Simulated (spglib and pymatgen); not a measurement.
Film: CeAsRuO, P4/nmm, origin choice 1 (No. 129), a = b = 4.1060 Å, c = 8.0902 Å, α = β = γ = 90.00°.

Substrate: Si, Fd-3m, origin choice 1 (No. 227), a = b = c = 5.4437 Å, α = β = γ = 90.00°; face (001).

**Question.** How well do low-index faces of CeAsRuO match Si (001)? Give a small common cell within about 3 % in length and 1 % in angle.

**Answer.** This is not unique; one that fits is lattice matching after Zur and McGill, cells up to 250 Å², about 3 % in length and 1 % in angle, strain as put on the film; geometry alone, chemistry at the interface ignored.

```tsv
film face	film meshes	substrate meshes	area (Å²)	side 1 (Å)	side 2 (Å)	angle (°)	strain 1 (%)	strain 2 (%)
(001)	8	9	133.4	11.55	11.55	90.0	-0.6	-0.6
(100)	4	9	133.4	11.55	11.55	90.0	+0.2	+0.2
(110)	none	–	–	–	–	–	–	–
(101)	none	–	–	–	–	–	–	–
```

Si: Coordinates from mp-149 of the Materials Project (computed, not measured).

Coordinates from mp-1080105 of the Materials Project (computed, not measured). (spglib and pymatgen; tolerance 0.01 Å.)
